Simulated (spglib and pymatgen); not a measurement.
## Li$_{2}$HClO: a form to analyse

Space group Pnma (No. 62); a = 9.5308 Å, b = 5.5578 Å, c = 5.8440 Å, α = β = γ = 90.00°

```tsv
atom	site	symmetry	x	y	z
Li	8d	1	0.1231	0.0000	0.4301
H	4c	.m.	0.0544	0.2500	0.7556
Cl	4c	.m.	0.1920	0.2500	0.0981
O	4c	.m.	0.0209	0.2500	0.5973
```

Task: Which lines does a powder of this crystal give with Cu Kα radiation (λ = 1.54184 Å)?

Result: Simulated powder pattern, Cu Kα, λ = 1.54184 Å (kinematic, ideal powder, no thermal factors, no anomalous dispersion; the 30 strongest lines at most, above 1 %, up to 2θ = 90°):

```tsv
2θ (°)	I/Imax (%)	hkl
17.80	17	(101)
22.07	7.7	(011)
23.99	100	(111)
24.10	16	(201)
24.61	62	(210)
29.03	62	(211)
30.60	9.6	(002)
32.04	26	(102)
32.07	35	(301)
32.21	32	(020)
35.98	35	(112)
36.01	16	(311)
40.90	11	(401)
41.22	10.0	(410)
46.07	32	(122)
46.09	42	(321)
50.45	6.5	(420)
50.62	7.1	(203)
52.72	8.7	(131)
52.99	9.2	(421)
53.42	19	(213)
55.49	6.9	(231)
59.91	5.7	(132)
60.32	16	(512)
60.63	6.9	(610)
61.48	6.3	(403)
67.40	5.8	(040)
71.13	8.3	(423)
73.26	6.6	(233)
79.20	6.8	(532)
```

The structure is the DFT-relaxed one (GGA, GGA+U or r2SCAN) of Materials Project entry mp-1120754. Analysis: spglib and pymatgen, 0.01 Å.
